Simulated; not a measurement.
Input for the program: R-PBE0/def2-TZVPPD on PH3 (SMILES P) with ghost functions, monomers drawn apart or pushed together. Files ending in .json are basis or fitting sets from the Basis Set Exchange.

Input for the program:
```yaml
crystal:
  periodic: [false, false, false]
  atoms:
    - {symbol: P, position_ang: [0.10379918, -0.20556272, 0.89615471]}
    - {symbol: H, position_ang: [0.19238662, -0.25240307, -0.51976337]}
    - {symbol: H, position_ang: [0.45155433, 1.16545593, 0.96856178]}
    - {symbol: H, position_ang: [1.43428912, -0.65060152, 1.09010239]}
basis:
  gaussian:
    orbitals: def2-TZVPPD.json
    ghost_atoms:
      - {symbol: C, position_ang: [-0.08667667, 0.10320983, 7.17355998]}
      - {symbol: F, position_ang: [1.00183383, 0.65202549, 6.49906234]}
      - {symbol: H, position_ang: [-0.77299362, -0.31628449, 6.43808443]}
      - {symbol: H, position_ang: [0.27659023, -0.67684369, 7.84334818]}
      - {symbol: H, position_ang: [-0.57645658, 0.89299098, 7.74402018]}
hamiltonian:
  xc: {name: PBE0}
scf: {lower_state_search: off}
```

The head of its log:

```
WARN dft: RAYON_NUM_THREADS=1 ignored (pool sized by the plan → 1); use --threads N
Functional definition: PBE0
these checks for a lower state are left out or cut short: stability, starts, cluster_reference, orbital_swaps, neighbouring_geometries, increment
integrals: 0.10 GiB planned
1021 factors; their error is unknown
mean field: 0.88 GiB planned
mean field evaluation 1: about -9333.5587 eV, gradient 1.1e1 eV
mean field evaluation 2: about -9333.7964 eV, gradient 8.3e0 eV
```

Q: Give the final energy of this run.

A: -343.0171 hartree.
